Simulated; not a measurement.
System: Ge3H (hydrogen-terminated (001) film, symmetric dihydride, 12 layers).

The cell holds 16 atoms: 12 Ge and 4 H. Cell: a = 4.001 Å, b = 4.001 Å, c = 57.900 Å, α = 90.0°, β = 90.0°, γ = 90.0°. It derives from Ge. Vacuum lies along c.

```xyz
16
Lattice="4.0008 0.0000 0.0000 0.0000 4.0008 0.0000 0.0000 0.0000 57.9000" Properties=species:S:1:pos:R:3
Ge    0.0000    0.0000   21.2015
Ge    4.0008    2.0004   22.5847
Ge    2.0004    2.0004   23.9970
Ge    2.0004    4.0008   25.4097
Ge    0.0000    0.0000   26.8253
Ge    4.0008    2.0004   28.2417
Ge    2.0004    2.0004   29.6583
Ge    2.0004    4.0008   31.0747
Ge    0.0000    0.0000   32.4903
Ge    4.0008    2.0004   33.9030
Ge    2.0004    2.0004   35.3153
Ge    2.0004    4.0008   36.6985
H     1.2196    4.0008   20.2660
H     2.7812    4.0008   20.2660
H     0.7808    4.0008   37.6340
H     3.2200    0.0000   37.6340
```

The structure was relaxed with PBEsol (ions only). The runs that relaxed it are not among those shown.

Gaps computed with an electronic-structure code without a self-energy: PBEsol 0.66 eV and HSE06 1.43 eV.

What gap should G0W0 on PBEsol give (4×4×1 mesh, 1366 empty bands, screening to 75 eV, PAW set soft_1 files)?

About 1.10 eV: on its mesh the run moves the gap from 0.65 eV by +0.44 eV. A band edge moves to another state on the way. Among the scalar-relativistic levels given, HSE06 is nearest (+0.33 eV). Bands and cutoff are finite, so the gap is not at the basis limit. The miss can reach some tenths of an eV and take either sign; the mesh is an error of its own. In a film the band edges may be surface states, so its gap need not approach the bulk's. At these cutoffs the gaps of films stand short of the band limit, often by tenths of an eV, while the trend with thickness is less touched. In a film the band edges may be surface states, so its gap need not approach the bulk's. At these cutoffs the gaps of films stand short of the band limit, often by tenths of an eV, while the trend with thickness is less touched. The mesh in the plane is coarse for a sheet; gap and any exciton binding can still move on denser ones. The many-body steps are scalar-relativistic: spin-orbit coupling is not in them.

Measured cost of this study's runs, whether or not they are used above (Ge3H, 16 atoms, cutoff 420 eV), all on 1 × NVIDIA H100 80GB HBM3 (shared by up to 6 runs) with 3 threads of AMD EPYC 7R13 (Zen 3), shared host:

| run | level | k-mesh | empty bands | screening cutoff | frequencies | wall time |
| --- | --- | --- | --- | --- | --- | --- |
| SCF and bands | PBEsol | 6×6×1 | – | – | – | 19 s |
| G0W0 | PBEsol | 4×4×1 | 1366 | 75 eV | contour deformation | 2.2 min |
| SCF and bands | HSE06 | 6×6×1 | – | – | – | 3.9 min |

[Paths, hosts, dates, memory and timing lines, banners, echoed tables and standing remarks are left out of the program output.]

[Logs are printed without paths, hosts, clocks, repeated set-up lines and the standing remarks that a program may print on its own settings, such as how far it seeks lower states.]

[Runs of the session that timed out or met a known fault of the program may be left out.]

[Cells called generated may have been cut or substituted from an entry of the Crystallography Open Database or the Materials Project.]

[Hosts, paths, dates, database ids (printed as entryN), source tags and the programs' standing remarks are cut or masked in the printed files.]
